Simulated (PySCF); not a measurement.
Gas-phase reaction: 3 Zn + 4 C3H6 (propylene) → 3 ZnCH3 + 3 C3H5 (allyl)

Energies from PySCF, thermal terms from the rigid-rotor harmonic-oscillator model, ideal gas at 1 bar. S°(298 K) at PBE0/def2-TZVP differs from the NASA 1993 table for C3H5 (allyl) (-17 J/mol/K); whether the harmonic model or the table's entry is off was not settled. † marks an energy on the PBE0/def2-TZVP geometry and frequencies. MP2 freezes the core. Open shells (unrestricted): ZnCH3 (multiplicity 2), C3H5 (allyl) (multiplicity 2); the rest are closed-shell singlets. B3LYP is the form with VWN-RPA correlation. Zn: all electrons, no relativistic terms. ZnCH3: computed as isolated molecules; such fragments, hydroxides, amides, oligomers or adducts are transient or little studied in the gas. MP2 isn't extrapolated to the basis-set limit; its ΔH°(298 K) is 699.3 kJ in def2-SVP and 709.3 kJ in def2-TZVPP. The harmonic model lacks anharmonicity and excited electronic states, which grow with temperature; levels with a mode under 35 cm⁻¹ are left out. Internal rotation in C3H6 (propylene) is treated as a harmonic vibration of one conformer, which makes the entropy rough. Warning, spin contamination: C3H5 (allyl) (MP2/def2-SVP†).

ΔH° and ΔS° at 298 K: B3LYP/def2-TZVP† 638 kJ, -4 J/K; M06-2X/def2-TZVP† 650 kJ, -4 J/K; MP2/def2-SVP† 699 kJ, -4 J/K.

### Question
With the heat capacities included, give log10 K (1 bar) at 500, 600, 1400, 1600, 2000 K from B3LYP/def2-TZVP†, M06-2X/def2-TZVP†, MP2/def2-SVP†.

### Answer
```csv
T (K),B3LYP/def2-TZVP†,M06-2X/def2-TZVP†,MP2/def2-SVP†
500,-66.7,-68.0,-73.1
600,-55.5,-56.6,-60.9
1400,-23.4,-23.9,-25.7
1600,-20.4,-20.8,-22.4
2000,-16.3,-16.6,-17.9
```
